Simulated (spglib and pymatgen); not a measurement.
## BaGe(AsO4)2 structure problem

Space group C2/m (No. 12); a = 8.422 Å, b = 5.389 Å, c = 7.951 Å, α = γ = 90.00°, β = 93.07°

```csv
atom,site,symmetry,x,y,z
Ba,2c,2/m,0.5000,0.5000,0.5000
Ge,2a,2/m,0.0000,0.0000,0.0000
As,4i,m,0.3617,0.0000,0.1949
O,4i,m,0.3094,0.0000,0.3970
O,8j,1,0.4840,0.2586,0.1768
O,4i,m,0.2218,0.0000,0.0309
```

Question: Compute the powder pattern for Ag Kα radiation (λ = 0.560885 Å).

Answer: Simulated powder pattern, Ag Kα, λ = 0.560885 Å (kinematic, ideal powder, no thermal factors, no anomalous dispersion; the 30 strongest lines at most, above 1 %, up to 2θ = 30°):

```csv
2θ (°),I/Imax (%),hkl
7.09,24,(110)
7.65,35,(200)
8.27,70,(111)
8.46,34,(-2 0 1)
8.85,10,(201)
10.62,100,(-1 1 2)
10.93,41,(112)
11.45,19,(202)
11.95,42,(020)
12.17,14,(003)
12.95,66,(310)
14.45,10,(022)
14.66,23,(-2 2 1)
16.57,23,(222)
16.97,10,(-4 0 2)
17.37,14,(-3 1 3)
17.60,15,(-2 0 4)
17.75,12,(402)
17.93,21,(114)
20.02,19,(-1 3 2)
20.12,10,(510)
20.21,9.2,(024)
20.81,21,(-4 2 2)
21.31,11,(314)
21.33,19,(-2 2 4)+(-5 1 2)
21.37,18,(330)+(-1 1 5)
21.45,16,(422)
24.03,9.4,(040)
25.30,13,(-5 1 4)
26.07,9.2,(206)+(620)
```

Structure: Materials Project mp-1214433, relaxed with DFT. Worked out with spglib and pymatgen to 0.01 Å.
